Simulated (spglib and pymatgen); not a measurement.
# Cs2NaCeF6: a form to analyse

```
CELL_PARAMETERS angstrom
      0.00000     4.69123     4.69123
      4.69123     0.00000     4.69123
      4.69123     4.69123     0.00000
ATOMIC_POSITIONS crystal
  Cs 0.75000 0.75000 0.75000
  Cs 0.25000 0.25000 0.25000
  Na 0.50000 0.50000 0.50000
  Ce 0.00000 0.00000 0.00000
  F  0.75426 0.24574 0.24574
  F  0.24574 0.75426 0.75426
  F  0.24574 0.75426 0.24574
  F  0.75426 0.24574 0.75426
  F  0.24574 0.24574 0.75426
  F  0.75426 0.75426 0.24574
```

**Question.** Compute the reciprocal basis b1, b2, b3 (a_i·b_j = 2π δ_ij).

**Answer.** rows in 1/Å:
```
-0.6697   0.6697   0.6697
 0.6697  -0.6697   0.6697
 0.6697   0.6697  -0.6697
```

Zone volume 1.201 Å⁻³.

**Question.** Reduce the Γ-centred 4×4×4 Monkhorst–Pack mesh by symmetry and time reversal: how many points are left?

**Answer.** 8 of 64.

Structure: Materials Project mp-1110982, relaxed with DFT. (spglib and pymatgen; tolerance 0.01 Å.)
